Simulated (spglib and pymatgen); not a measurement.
Space group P4/nmm, origin choice 1 (No. 129); a = 4.282 Å, b = 4.282 Å, c = 10.067 Å, α = 90.00°, β = 90.00°, γ = 90.00°

```tsv
atom	site	symmetry	x	y	z
Pr	2c	4mm	0.0000	0.5000	0.2558
Ge	2c	4mm	0.5000	0.0000	0.1306
Ge	2b	-4m2	0.5000	0.5000	0.5000
Ir	2c	4mm	0.5000	0.0000	0.3737
Ir	2a	-4m2	0.0000	0.0000	0.0000
```

Problem. Which lines does a powder of this crystal give with Fe Kα radiation (λ = 1.93735 Å)?

Solution. Simulated powder pattern, Fe Kα, λ = 1.93735 Å (kinematic, ideal powder, no thermal factors, no anomalous dispersion; the 30 strongest lines at most, above 1 %, up to 2θ = 90°):

```tsv
2θ (°)	d (Å)	I/Imax (%)	hkl
11.04	10.067	2.5	(001)
22.19	5.034	11	(002)
28.46	3.940	4.6	(101)
33.56	3.356	13	(003)
34.55	3.262	12	(102)
37.32	3.028	8.8	(110)
39.03	2.900	33	(111)
43.03	2.641	62	(103)
43.84	2.595	100	(112)
45.27	2.517	2.6	(004)
53.80	2.141	75	(200)
57.51	2.013	2.2	(005)
58.90	1.970	3.7	(202)
60.06	1.936	38	(114)
61.98	1.881	1.2	(211)
64.23	1.822	23	(105)
64.91	1.805	9.0	(203)
65.53	1.790	4.4	(212)
71.24	1.663	30	(213)
72.88	1.631	2.7	(204)
76.64	1.562	2.8	(106)
79.56	1.514	26	(220)
82.60	1.468	15	(116)
82.66	1.467	3.6	(205)
83.85	1.450	1.5	(222)
88.55	1.388	21	(215)
89.16	1.380	4.4	(223)
89.72	1.373	1.1	(302)
```

Structure: Materials Project mp-1079141, relaxed with DFT. By spglib and pymatgen, symprec 0.01 Å.
